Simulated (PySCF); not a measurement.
PySCF job for C2HO3, SMILES O=[C]C(=O)O, multiplicity 2, SMD-PBE0/6-31G*. Geometry: B3LYP-D3(BJ)/def2-SVP. The geometry has at least one imaginary mode, so it is a saddle point at that level. The isomer is the one that the SMILES or the coordinates give; other isomers of the formula were not compared. The values are those of a single conformer.

```python
import numpy as np
from pyscf import gto, scf, dft
from pyscf.solvent import smd

mol = gto.M(
    atom='''
    O     0.08797017    2.07997559    0.00000000
    C     0.07892918    0.91387029    0.00000000
    C    -0.10374904   -0.48283817    0.00000000
    O    -1.23093553   -0.96371914    0.00000000
    O     1.05952003   -1.17500115    0.00000000
    H     0.81648185   -2.11623512    0.00000000
    ''',
    basis='6-31G*',
    charge=0,
    spin=1,
    max_memory=1600,
    verbose=3,
)
mf = dft.UKS(mol, xc='pbe0').density_fit(auxbasis='def2-universal-jkfit')
mf.grids.level = 3
mf.conv_tol = 1e-9
mf.max_cycle = 100
mf.kernel()
fine, coarse = mf.grids, dft.Grids(mol).set(level=1).build(with_non0tab=True)
for _ in range(3):  # follow internal instabilities
    mf.grids = coarse
    mo, _, stable, _ = mf.stability(return_status=True, nroots=4)
    mf.grids = fine
    if stable:
        break
    mf.kernel(mf.make_rdm1(mo, mf.mo_occ))
res = {}
for name in ['water', '1-octanol', '2-propanol']:
    s = mf.SMD()
    s.with_solvent.solvent, s.with_solvent.sasa_ng = name, 302
    s.kernel(mf.make_rdm1())
    res[name] = (s.e_tot, s.with_solvent.get_cds(), s.dip_moment(), s.mo_energy, s.converged)
    print(f'SMD {name}: dG(solv) = {(s.e_tot - mf.e_tot) * 627.509474:.3f} kcal/mol, of which CDS {res[name][1] * 627.509474:.3f}')
```

Program output:

```

WARN: HOMO -0.167366417008247 >= LUMO -0.167366417008244

converged SCF energy = -302.084160984811  <S^2> = 0.75550179  2S+1 = 2.0054942
<class 'pyscf.df.df_jk.DFUKS'> wavefunction is stable in the internal stability analysis
converged SCF energy = -302.090141346364  <S^2> = 0.75422442  2S+1 = 2.00422
Dipole moment(X, Y, Z, Debye):  2.00704, -1.13579, -0.00000
SMD water: dG(solv) = -3.753 kcal/mol, of which CDS 5.554
converged SCF energy = -302.0880050375  <S^2> = 0.75449229  2S+1 = 2.0044873
Dipole moment(X, Y, Z, Debye):  1.88575, -1.15087,  0.00000
SMD 1-octanol: dG(solv) = -2.412 kcal/mol, of which CDS 5.159
converged SCF energy = -302.090193963002  <S^2> = 0.75449786  2S+1 = 2.0044928
Dipole moment(X, Y, Z, Debye):  1.88982, -1.18094, -0.00000
SMD 2-propanol: dG(solv) = -3.786 kcal/mol, of which CDS 3.972
```

Self-consistency was reached.
